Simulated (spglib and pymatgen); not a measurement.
Space group P6/mmm (No. 191); a = b = 5.0131 Å, c = 12.7994 Å, α = β = 90.00°, γ = 120.00°

```json
[
 {"atom": "Dy", "site": "2e", "symmetry": "6mm", "x": "0.0000", "y": "0.0000", "z": "0.2605"},
 {"atom": "Dy", "site": "1b", "symmetry": "6/mmm", "x": "0.0000", "y": "0.0000", "z": "0.5000"},
 {"atom": "Dy", "site": "1a", "symmetry": "6/mmm", "x": "0.0000", "y": "0.0000", "z": "0.0000"},
 {"atom": "Co", "site": "6i", "symmetry": "2mm", "x": "0.5000", "y": "0.5000", "z": "0.3839"},
 {"atom": "Co", "site": "6i", "symmetry": "2mm", "x": "0.5000", "y": "0.5000", "z": "0.1542"},
 {"atom": "Co", "site": "2c", "symmetry": "-6m2", "x": "0.3333", "y": "0.6667", "z": "0.0000"},
 {"atom": "B", "site": "4h", "symmetry": "3m.", "x": "0.3333", "y": "0.6667", "z": "0.2680"},
 {"atom": "B", "site": "2d", "symmetry": "-6m2", "x": "0.3333", "y": "0.6667", "z": "0.5000"}
]
```

Problem. Generate every atomic position in the conventional cell.

Solution. 24 atoms, in fractional coordinates:

```json
[
 {"atom": "Dy", "x": "0.0000", "y": "0.0000", "z": "0.2605"},
 {"atom": "Dy", "x": "0.0000", "y": "0.0000", "z": "0.7395"},
 {"atom": "Dy", "x": "0.0000", "y": "0.0000", "z": "0.5000"},
 {"atom": "Dy", "x": "0.0000", "y": "0.0000", "z": "0.0000"},
 {"atom": "Co", "x": "0.0000", "y": "0.5000", "z": "0.3839"},
 {"atom": "Co", "x": "0.0000", "y": "0.5000", "z": "0.6161"},
 {"atom": "Co", "x": "0.5000", "y": "0.0000", "z": "0.3839"},
 {"atom": "Co", "x": "0.5000", "y": "0.0000", "z": "0.6161"},
 {"atom": "Co", "x": "0.5000", "y": "0.5000", "z": "0.3839"},
 {"atom": "Co", "x": "0.5000", "y": "0.5000", "z": "0.6161"},
 {"atom": "Co", "x": "0.0000", "y": "0.5000", "z": "0.1542"},
 {"atom": "Co", "x": "0.0000", "y": "0.5000", "z": "0.8458"},
 {"atom": "Co", "x": "0.5000", "y": "0.0000", "z": "0.1542"},
 {"atom": "Co", "x": "0.5000", "y": "0.0000", "z": "0.8458"},
 {"atom": "Co", "x": "0.5000", "y": "0.5000", "z": "0.1542"},
 {"atom": "Co", "x": "0.5000", "y": "0.5000", "z": "0.8458"},
 {"atom": "Co", "x": "0.3333", "y": "0.6667", "z": "0.0000"},
 {"atom": "Co", "x": "0.6667", "y": "0.3333", "z": "0.0000"},
 {"atom": "B", "x": "0.3333", "y": "0.6667", "z": "0.2680"},
 {"atom": "B", "x": "0.3333", "y": "0.6667", "z": "0.7320"},
 {"atom": "B", "x": "0.6667", "y": "0.3333", "z": "0.2680"},
 {"atom": "B", "x": "0.6667", "y": "0.3333", "z": "0.7320"},
 {"atom": "B", "x": "0.3333", "y": "0.6667", "z": "0.5000"},
 {"atom": "B", "x": "0.6667", "y": "0.3333", "z": "0.5000"}
]
```

Structure: Materials Project mp-569158, relaxed with DFT. Analysis: spglib and pymatgen, 0.01 Å.
